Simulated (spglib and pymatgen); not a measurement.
Ba(InTe₂)₂ structure problem

```cif
data_Ba4In8Te16
_chemical_formula_sum 'Ba4 In8 Te16'
_space_group_name_H-M_alt 'Cccm'
_space_group_IT_number 66
_space_group_name_Hall '-C 2 2c'
_cell_length_a 7.23484
_cell_length_b 12.27745
_cell_length_c 12.37572
_cell_angle_alpha 90.000
_cell_angle_beta 90.000
_cell_angle_gamma 90.000
loop_
_space_group_symop_operation_xyz
  'x, y, z'
  '-x, -y, -z'
  '-x, -y, z'
  'x, y, -z'
  'x, -y, -z+1/2'
  '-x, y, z+1/2'
  '-x, y, -z+1/2'
  'x, -y, z+1/2'
  'x+1/2, y+1/2, z'
  '-x+1/2, -y+1/2, -z'
  '-x+1/2, -y+1/2, z'
  'x+1/2, y+1/2, -z'
  'x+1/2, -y+1/2, -z+1/2'
  '-x+1/2, y+1/2, z+1/2'
  '-x+1/2, y+1/2, -z+1/2'
  'x+1/2, -y+1/2, z+1/2'
loop_
_atom_site_label
_atom_site_type_symbol
_atom_site_symmetry_multiplicity
_atom_site_Wyckoff_symbol
_atom_site_fract_x
_atom_site_fract_y
_atom_site_fract_z
_atom_site_occupancy
Ba1 Ba 4 b 0.00000 0.50000 0.25000 1
In1 In 8 l 0.00159 0.23829 0.50000 1
Te1 Te 8 k 0.25000 0.25000 0.32443 1
Te2 Te 8 l 0.26746 0.07448 0.00000 1
```

Which lines does a powder of this crystal give with Ag Kα radiation (λ = 0.560885 Å)?

Simulated powder pattern, Ag Kα, λ = 0.560885 Å (kinematic, ideal powder, no thermal factors, no anomalous dispersion; the 30 strongest lines at most, above 1 %, up to 2θ = 30°):

```
2θ (°)  I/Imax (%)    hkl
------  ----------  -----
5.16            15  (110)
5.20            16  (002)
5.24            15  (020)
7.32            11  (112)
9.03           7.6  (130)
9.35            49  (113)
9.40            50  (131)
10.40           22  (004)
10.48           21  (040)
11.57          100  (222)
14.68           12  (224)
14.72           12  (242)
14.81          6.8  (152)
15.63          8.9  (006)
15.71           13  (313)
15.73           12  (331)
15.75          8.1  (060)
15.86           18  (135)
15.92           17  (153)
16.49          9.2  (026)
16.60          8.3  (062)
17.28           20  (244)
17.84           13  (400)
20.30          8.1  (335)
20.34          8.7  (353)
22.26           12  (066)
25.10           10  (248)
25.21          9.2  (284)
27.93          7.3  (622)
28.67           11  (466)
```

The structure is the DFT-relaxed one (GGA, GGA+U or r2SCAN) of Materials Project entry mp-21183. Worked out with spglib and pymatgen to 0.01 Å.
